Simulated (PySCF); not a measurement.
Gas-phase reaction: BrF + Cl = BrCl + F

Computed with PySCF (xtb for GFN2) and rigid-rotor harmonic-oscillator thermochemistry at 1 bar. † marks an energy on the PBE0/def2-TZVP geometry and frequencies; other levels use their own. CCSD(T) freezes the core. 6-31G* has spherical d functions here. Open shells (unrestricted): Cl (multiplicity 2), F (multiplicity 2); the rest are closed-shell singlets. GFN2 has no spin-polarisation term. Spin-orbit splitting is ignored; it lowers the true energy and changes the entropy of Cl, F. B3LYP is the form with VWN-RPA correlation. Br: all electrons, no relativistic terms. CCSD(T) isn't extrapolated to the basis-set limit.

B3LYP/6-31G* gives ΔH°(298 K) = 42 kJ.

What do CCSD(T)/def2-TZVPP†, GFN2-xTB, LDA/def2-TZVP† give?

CCSD(T)/def2-TZVPP†: 30 kJ; GFN2-xTB: 4 kJ; LDA/def2-TZVP†: 63 kJ. For scale, ΔH°(298 K) is 42 kJ at this level, 27 kJ at ωB97M-V/def2-TZVP†, and runs from -31 to 63 kJ over the 20 levels computed († marks an energy on the PBE0/def2-TZVP geometry).
